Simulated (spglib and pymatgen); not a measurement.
Space group P3₁21 (No. 152); a = b = 6.4365 Å, c = 15.8310 Å, α = β = 90.00°, γ = 120.00°

```tsv
atom	site	symmetry	x	y	z
Ba	3b	.2.	0.4264	0.4264	0.5000
Cu	6c	1	0.4338	0.3698	0.2548
Sn	3a	.2.	0.2950	0.2950	0.0000
S	6c	1	0.1133	0.3481	0.3308
S	6c	1	0.5009	0.0604	0.2131
```

Problem. Expand the sites to the full conventional cell.

Solution. 24 atoms, in fractional coordinates:

```tsv
atom	x	y	z
Ba	0.0000	0.5736	0.1667
Ba	0.4264	0.4264	0.5000
Ba	0.5736	0.0000	0.8333
Cu	0.0640	0.6302	0.4119
Cu	0.3698	0.4338	0.7452
Cu	0.4338	0.3698	0.2548
Cu	0.5662	0.9360	0.0785
Cu	0.6302	0.0640	0.5881
Cu	0.9360	0.5662	0.9215
Sn	0.0000	0.7050	0.6667
Sn	0.2950	0.2950	0.0000
Sn	0.7050	0.0000	0.3333
S	0.1133	0.3481	0.3308
S	0.2348	0.8867	0.9975
S	0.3481	0.1133	0.6692
S	0.6519	0.7652	0.6641
S	0.7652	0.6519	0.3359
S	0.8867	0.2348	0.0025
S	0.0604	0.5009	0.7869
S	0.4405	0.9396	0.4536
S	0.4991	0.5595	0.1202
S	0.5009	0.0604	0.2131
S	0.5595	0.4991	0.8798
S	0.9396	0.4405	0.5464
```

The structure is the DFT-relaxed one (GGA, GGA+U or r2SCAN) of Materials Project entry mp-17954. Analysis: spglib and pymatgen, 0.01 Å.
